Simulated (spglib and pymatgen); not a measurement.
# EuNbO₃ in Imma

Space group Imma (No. 74); a = 5.7099 Å, b = 8.0319 Å, c = 5.7555 Å, α = β = γ = 90.00°

```csv
atom,site,symmetry,x,y,z
Eu,4e,mm2,0.0000,0.2500,0.5091
Nb,4a,2/m..,0.0000,0.0000,0.0000
O,4e,mm2,0.0000,0.2500,0.0723
O,8g,.2.,0.2500,0.5393,0.2500
```

In the conventional cell, repeated periodically, the O atom at (0.2500, 0.5393, 0.2500) of the first cell is removed; no atom relaxes.

**Question.** Which space group has the crystal after this change?

**Answer.** Monoclinic, point group 2 (order 2, from 8), Pearson symbol mP19. Geometry alone; nothing is said of energy. Sites in one of the equivalent settings:

Space group P2 (No. 3); a = 5.7099 Å, b = 8.0319 Å, c = 5.7555 Å, α = 90.00°, β = 90.00°, γ = 90.00°

| atom | site | symmetry | x | y | z |
|---|---|---|---|---|---|
| Eu | 2e | 1 | 0.2500 | 0.2500 | 0.7409 |
| Nb | 2e | 1 | 0.2500 | 0.0000 | 0.2500 |
| Nb | 2e | 1 | 0.2500 | 0.5000 | 0.2500 |
| O | 2e | 1 | 0.2500 | 0.2500 | 0.1777 |
| O | 1b | 2 | 0.0000 | 0.4607 | 0.5000 |
| O | 1c | 2 | 0.5000 | 0.5393 | 0.0000 |
| O | 1a | 2 | 0.0000 | 0.9607 | 0.0000 |
| Eu | 2e | 1 | 0.7500 | 0.7500 | 0.2409 |
| O | 2e | 1 | 0.7500 | 0.7500 | 0.6777 |
| O | 1c | 2 | 0.5000 | 0.9607 | 0.0000 |
| O | 1b | 2 | 0.0000 | 0.0393 | 0.5000 |
| O | 1d | 2 | 0.5000 | 0.0393 | 0.5000 |
| O | 1d | 2 | 0.5000 | 0.4607 | 0.5000 |

Coordinates from mp-1078341 of the Materials Project (computed, not measured). By spglib and pymatgen, symprec 0.01 Å.
